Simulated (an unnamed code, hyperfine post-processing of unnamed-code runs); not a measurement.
# 7Li NMR of paramagnetic Na2LiMnPCO7, part 2 of 2

Wanted: contact shifts and dipolar anisotropies of 7Li, 31P and 23Na in paramagnetic Na2LiMnPCO7 at 340 K.

DFT, PBEsol+U, plane-wave PAW, default files, collinear spin, scalar-relativistic.

So far. Step 2 (All moments parallel): Spin density in the ac plane at fractional y = 0.000, with atoms of Mn and P and O and C and Li within 0.2 Å of it.

## 3. Spin flips

Above the ordering point the moments are not free: their couplings set the Weiss constant, which scales every shift. Reversing one ion measures these couplings, and shows at once how much of each shift that ion sends.

Contents of input.yaml:

```yaml
crystal:
  lattice:
    - [5.2936113648, 0.0, 0.0]
    - [0.0, 6.8826310002, 0.0]
    - [-0.6614487822, 0.0, 8.8259632674]
  atoms:
    - { symbol: Mn, position: [0.7991745875, 0.5, 0.6372081825], spin: -4.2 }
    - { symbol: Mn, position: [0.200825873, 0.0, 0.3627970139], spin: 4.2 }
    - { symbol: P, position: [0.2792699899, 0.5, 0.4115976351] }
    - { symbol: P, position: [0.7207201466, 0.0, 0.5884031947] }
    - { symbol: Na, position: [0.7063464434, 0.7553152097, 0.2492291083] }
    - { symbol: Na, position: [0.7063464434, 0.2446847903, 0.2492291083] }
    - { symbol: Na, position: [0.2936541701, 0.2553186798, 0.7507731116] }
    - { symbol: Na, position: [0.2936541701, 0.7446813202, 0.7507731116] }
    - { symbol: O, position: [0.1864143879, 0.679142079, 0.3153035733] }
    - { symbol: O, position: [0.1864143879, 0.320857921, 0.3153035733] }
    - { symbol: O, position: [0.8135730283, 0.1791426619, 0.6846985636] }
    - { symbol: O, position: [0.8135730283, 0.8208573381, 0.6846985636] }
    - { symbol: O, position: [0.5743740392, 0.5, 0.4314817599] }
    - { symbol: O, position: [0.4256172318, 0.0, 0.5685149142] }
    - { symbol: O, position: [0.8247838995, 0.0, 0.4293397021] }
    - { symbol: O, position: [0.1752141959, 0.5, 0.5706630127] }
    - { symbol: O, position: [0.4122587162, 0.0, 0.1622768982] }
    - { symbol: O, position: [0.5877534605, 0.5, 0.8377188662] }
    - { symbol: O, position: [-0.0048856354, 0.0, 0.0977424888] }
    - { symbol: O, position: [1.0048957327, 0.5, 0.9022617124] }
    - { symbol: O, position: [0.7341888123, 0.5, 0.083315049] }
    - { symbol: O, position: [0.2658103934, 0.0, 0.9166833314] }
    - { symbol: C, position: [0.2267290094, 0.0, 0.058696859] }
    - { symbol: C, position: [0.7732780729, 0.5, 0.9413022939] }
    - { symbol: Li, position: [0.110290266, 0.5, 0.1302107603] }
    - { symbol: Li, position: [0.889710149, 0.0, 0.8697896119] }
magnetization:
  spin_polarized: true
kpoints:
  mp_grid: { grid: [4, 3, 3] }
scf:
  lower_state_search: "off"
  occupations: { method: fermi_dirac, width: 0.02 }
hamiltonian:
  xc: pbesol
  hubbard: [{ species: Mn, l: d, u_eff: 3.9 }]
output:
  efg:
    contact_densities: true
    quadrupole_moments_barn: { Mn: 0.33, Na: 0.104, O: -0.02558, Li: -0.0401 }
  forces: false
```

The run is started by

```
$ dft run input.yaml --threads 4 --pin off --max-ram 16384MiB --backend cpu --events-out ev --progress --plain --runs-dir out
```

What it wrote:

```text
[a pick of lines, long numbers rounded; other set-up, energy and force rows are left out]
[...]
atom   1  Mn V_zz =    -2.201016   η = 0.1679   by run symmetry: allowed   C_q = -17.5627 MHz
[...]
atom   2  Mn V_zz =    -2.199025   η = 0.1692   by run symmetry: allowed   C_q = -17.5468 MHz
[...]
atom   3  P  V_zz =    -0.197789   η = 0.0693   by run symmetry: allowed
[...]
atom   4  P  V_zz =    -0.197782   η = 0.0680   by run symmetry: allowed
[...]
atom   5  Na V_zz =    -0.875764   η = 0.7387   by run symmetry: allowed   C_q = -2.2023 MHz
[...]
atom   6  Na V_zz =    -0.875764   η = 0.7387   by run symmetry: allowed   C_q = -2.2023 MHz
[...]
atom   7  Na V_zz =    -0.875892   η = 0.7385   by run symmetry: allowed   C_q = -2.2026 MHz
[...]
atom   8  Na V_zz =    -0.875892   η = 0.7385   by run symmetry: allowed   C_q = -2.2026 MHz
[...]
atom  16  O  V_zz =    +8.738478   η = 0.1655   by run symmetry: allowed   C_q = -5.4049 MHz
[...]
atom  17  O  V_zz =   +11.328716   η = 0.6792   by run symmetry: allowed   C_q = -7.0071 MHz
[...]
atom  18  O  V_zz =   +11.328855   η = 0.6791   by run symmetry: allowed   C_q = -7.0071 MHz
[...]
atom  19  O  V_zz =   +10.800481   η = 0.7576   by run symmetry: allowed   C_q = -6.6803 MHz
[...]
atom  20  O  V_zz =   +10.800552   η = 0.7576   by run symmetry: allowed   C_q = -6.6804 MHz
[...]
atom  21  O  V_zz =   +11.485316   η = 0.9024   by run symmetry: allowed   C_q = -7.1039 MHz
[...]
atom  22  O  V_zz =   +11.485235   η = 0.9024   by run symmetry: allowed   C_q = -7.1039 MHz
[...]
atom  23  C  V_zz =    +2.538363   η = 0.0689   by run symmetry: allowed
[...]
atom  24  C  V_zz =    +2.538327   η = 0.0690   by run symmetry: allowed
[...]
atom  25  Li V_zz =    -0.166114   η = 0.1778   by run symmetry: allowed   C_q = +0.1611 MHz
[...]
atom  26  Li V_zz =    -0.166106   η = 0.1779   by run symmetry: allowed   C_q = +0.1611 MHz
[...]
Occupation matrices written to <dir>
```

It took 32 s on 4 threads of Intel Xeon Platinum 8488C (Sapphire Rapids), shared host; peak memory 1.8 GiB.

The parallel state has -23886.4125 eV at zero smearing. Each flip reverses one ion with all its periodic images. It gives an energy and, by half the change of the contact field, the share of that set of ions in each shift at 340 K (ppm; atoms of one site can get unlike shares):

```tsv
atom reversed	energy (eV)	change (meV)	Li	P	Na	C	O(1)	O(2)	O(3)
Mn1	-23886.4137	-1.2	47 / 135	5080 / 7430	-153 / 104	2.5 / 1020	467 / 14400	175 / 10500	19 / 11400
```

In mean-field theory Θ = ΔE (S + 1) / (6 S k_B): Θ = -3 K. Couplings between an ion and its own images are missing, and in this cell images lie no farther than 1.2 times the shortest distance between magnetic ions, so couplings that may matter are lost and this Θ is not relied on. Θ = 0 is used for the shifts.

## 4. The ladder of functionals

Spin transfer to the ligands hangs on how far the functional delocalises the open shell, so other levels show how much the fields depend on it.

Contact fields (T) with all moments parallel; times on 4 threads of Intel Xeon Platinum 8488C (Sapphire Rapids), shared host.

```tsv
level	moment (μB)	time	Li	P	Na	C	O(1)	O(2)
PBEsol +U Mn 3.9 eV	10.00	28 s	0.0396	2.71	-0.0106	0.222	3.23	2.32
PBEsol +U Mn 3 eV	10.00	23 s	0.0428	2.86	-0.0105	0.225	3.43	2.49
PBEsol	10.00	22 s	0.0563	3.45	-0.00362	0.238	4.21	3.10
```

## 5. Scaling to the paramagnet

The shift is δ = B · g μB (S + 1) / (3 k_B (T − Θ)) with g = 2; at 340 K and Θ = 0 K one tesla gives 4610 ppm. The anisotropy is a sum over point dipoles on the Mn ions, scaled alike; on atoms bound to Mn, spin in their own p shell adds an anisotropy that this leaves out.

```tsv
site	nucleus	δ_iso (ppm)	reduced anisotropy (ppm)	asymmetry
Li	7Li	183	-726	0.54
P	31P	12500	-1080	0.40
Na	23Na	-49	673	0.46
C	13C	1030	2430	0.02
O(1)	17O	14900	3510	0.08
O(2)	17O	10700	3820	0.20
O(3)	17O	11400	4860	0.24
O(4)	17O	9620	4080	0.14
O(5)	17O	7020	2850	0.07
O(6)	17O	219	899	0.19
```

The reduced anisotropy is δ_zz − δ_iso, with zz the principal value farthest from δ_iso. The Weiss constant adds its own doubt: exchange couplings from semilocal functionals with a U can miss even their sign, and a Θ lower by 100 K would lower every shift by 23 %.

7Li MAS at 9.4 T (155.6 MHz), 30 kHz, 340 K; contact and dipolar shift alone, no orbital or quadrupolar part; lines under 1.5 % of the strongest are left out. Lines of the NMR spectrum (strongest = 100):

```tsv
position (ppm)	label	intensity
-781.7	Li -5	1.8
-588.8	Li -4	7.2
-396.0	Li -3	22
-203.1	Li -2	46
-10.3	Li -1	42
182.6	Li centre	57
375.5	Li +1	100
568.3	Li +2	44
761.2	Li +3	13
954.0	Li +4	2.8
```

31P MAS at 9.4 T (162.2 MHz), 30 kHz, 340 K; contact and dipolar shift alone, no orbital or quadrupolar part; lines under 1.5 % of the strongest are left out. NMR lines, with heights relative to the strongest:

```tsv
position (ppm)	label	intensity
11217.2	P -7	2.4
11402.2	P -6	7.5
11587.2	P -5	19
11772.2	P -4	35
11957.2	P -3	42
12142.2	P -2	36
12327.2	P -1	30
12512.2	P centre	57
12697.2	P +1	73
12882.2	P +2	100
13067.2	P +3	52
13252.2	P +4	18
13437.2	P +5	4.9
```

## 6. A run that failed

One trial run was spoilt on purpose (a cutoff far too low).

input.yaml: that of step 3 with these lines changed.

```diff
@@ -6,4 +6,4 @@
   atoms:
-    - { symbol: Mn, position: [0.7991745875, 0.5, 0.6372081825], spin: -4.2 }
-    - { symbol: Mn, position: [0.200825873, 0.0, 0.3627970139], spin: 4.2 }
+    - { symbol: Mn, position: [0.7991745875, 0.5, 0.6372081825], spin: 5.0 }
+    - { symbol: Mn, position: [0.200825873, 0.0, 0.3627970139], spin: 5.0 }
     - { symbol: P, position: [0.2792699899, 0.5, 0.4115976351] }
@@ -39,2 +39,3 @@
   occupations: { method: fermi_dirac, width: 0.02 }
+  max_iter: 50
 hamiltonian:
@@ -46,2 +47,4 @@
     quadrupole_moments_barn: { Mn: 0.33, Na: 0.104, O: -0.02558, Li: -0.0401 }
-  forces: false
+  forces: true
+basis:
+  ecutwfc: "20 eV"
```

What it wrote:

```text
Error: inconsistent input (basis.ecutwfc, kpoints): the smallest per-k basis holds n_pw = 61 plane waves (k-point 0, counted from 0 among those solved) but the deck needs at least 92 band(s) per channel, and no run solves more bands than the smallest per-k basis has plane waves; raise basis.ecutwfc until the smallest per-k basis, which caps the automatic band count, holds at least 92 plane waves
```

Wall time 0.12 s (4 threads); peak memory 0.12 GiB.

The program refused it. It gives no fields.

## 7. Outcome

```
spin of Mn                                   : 2.50
Weiss constant, mean field (rough, not used) : -3 K
7Li contact shift at 340 K, Θ = 0 K          : 183 ppm
31P contact shift at 340 K, Θ = 0 K          : 12500 ppm
23Na contact shift at 340 K, Θ = 0 K         : -49 ppm
13C contact shift at 340 K, Θ = 0 K          : 1030 ppm
17O contact shift at 340 K, Θ = 0 K          : 14900, 10700, 11400, 9620, 7020, 219 ppm
```

**Reading.** At 340 K the Mn moments shift 7Li on Li by 183 ppm, 31P on P by 12500 ppm, 23Na on Na by -49 ppm, 13C on C by 1030 ppm, 17O on O(1) by 14900 ppm and 17O on O(2) by 10700 ppm, scaled with a pure Curie law. No measured Weiss constant is at hand, and the one from single flips is too rough to scale with, so the shifts are given for a pure Curie law; each 30 K of Θ would move them by about 9 %. Over the levels shown that keep the moment, the field at Li runs from 0.0396 T (PBEsol +U Mn 3.9 eV) to 0.0563 T (PBEsol). The shift of Na is negative: the spin density at the nucleus is opposite to the Mn moments, the mark of spin polarisation outweighing delocalisation. All this holds only well above the ordering temperature and the strongest exchange, neither of which is computed. The orbital (chemical) shift and the pseudocontact shift from g anisotropy are not included. For anions bound to the magnetic ion the point-dipole anisotropy lacks the spin in their own p orbitals, and their lines are broad and relax fast. On O(6) total and valence fields differ by over a quarter of the total (by up to 0.88 times the total); that core part hangs on the functional and on the program's treatment of the cores, and where it exceeds the total neither size nor sign of the shift is settled. The dipole sum is for a spherical crystallite; bulk susceptibility, which broadens real lines, and quadrupolar couplings are left out.

[Logs are printed without paths, hosts, clocks, repeated set-up lines and the standing remarks that a program may print on its own settings, such as how far it seeks lower states.]

[Hosts, paths, dates, database ids (printed as entryN), source tags and the programs' standing remarks are cut or masked in the printed files.]
